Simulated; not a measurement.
Potential energy surface of H₂B (anion, charge -1), singlet: symmetric bend, bond length relaxed. Scanned: H-B-H angle. Other coordinates (B-H bond length) were minimised at PBE0/def2-TZVP.

- NEVPT4(SD)/aug-cc-pVDZ = FIC NEVPT4(SD) on CASSCF(6,6)/aug-cc-pVDZ, frozen core
- FCI/aug-cc-pVDZ = unnamed code with full CI/aug-cc-pVDZ, frozen core

Energies relative to the lowest point of each profile, in mEh:

| a / ° | NEVPT4(SD)/aug-cc-pVDZ |
|---|---|
| 180 | 31.1 |
| 167.76 | 30.2 |
| 161.71 | 28.7 |
| 139.12 | 16.0 |
| 129.31 | 9.3 |
| 121.07 | 4.6 |
| 109.08 | 0.4 |
| 100.87 | 0.0 |
| 90.51 | 2.9 |
| 79.41 | 10.9 |
| 70.55 | 21.0 |
| 60 | 37.1 |

Question: Estimate the FCI/aug-cc-pVDZ values at these points.

Answer: 180: 30.6; 167.76: 29.5; 161.71: 27.7; 139.12: 14.5; 129.31: 8.2; 121.07: 3.9; 109.08: 0.1; 100.87: 0.0; 90.51: 3.2; 79.41: 11.5; 70.55: 21.7; 60: 38.2 (mEh).
